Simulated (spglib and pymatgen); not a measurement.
**Ti$_{3}$V$_{2}$Si$_{3}$ structure problem**

Space group P6₃/mcm (No. 193); a = b = 7.3123 Å, c = 4.9232 Å, α = β = 90.00°, γ = 120.00°

| atom | site | symmetry | x | y | z |
|---|---|---|---|---|---|
| Ti | 6g | m2m | 0.2460 | 0.2460 | 0.2500 |
| V | 4d | 3.2 | 0.3333 | 0.6667 | 0.0000 |
| Si | 6g | m2m | 0.6007 | 0.6007 | 0.2500 |

**Question.** Which reflections appear in the electron diffraction pattern down [101]?

**Answer.** one of each Friedel pair, out to 0.68 1/Å (kinematic intensities, thin crystal, no double diffraction; above 0.5 % of the strongest):

```
hkl      g (1/Å)  d (Å)  I (%)
-------  -------  -----  -----
010        0.158  6.333    4.0
020        0.316  3.166    8.8
1 1 -1     0.341  2.935    1.6
1 -2 -1    0.341  2.935    1.6
1 2 -1     0.465  2.153     57
1 -3 -1    0.465  2.153     57
030        0.474  2.111    100
2 -1 -2    0.490  2.042     87
2 0 -2     0.515  1.943    6.5
2 -2 -2    0.515  1.943    6.5
1 3 -1     0.605  1.654    6.0
1 -4 -1    0.605  1.654    6.0
040        0.632  1.583    8.0
2 2 -2     0.681  1.468     28
2 -4 -2    0.681  1.468     28
```

The structure is the DFT-relaxed one (GGA, GGA+U or r2SCAN) of Materials Project entry mp-1217138. (spglib and pymatgen; tolerance 0.01 Å.)
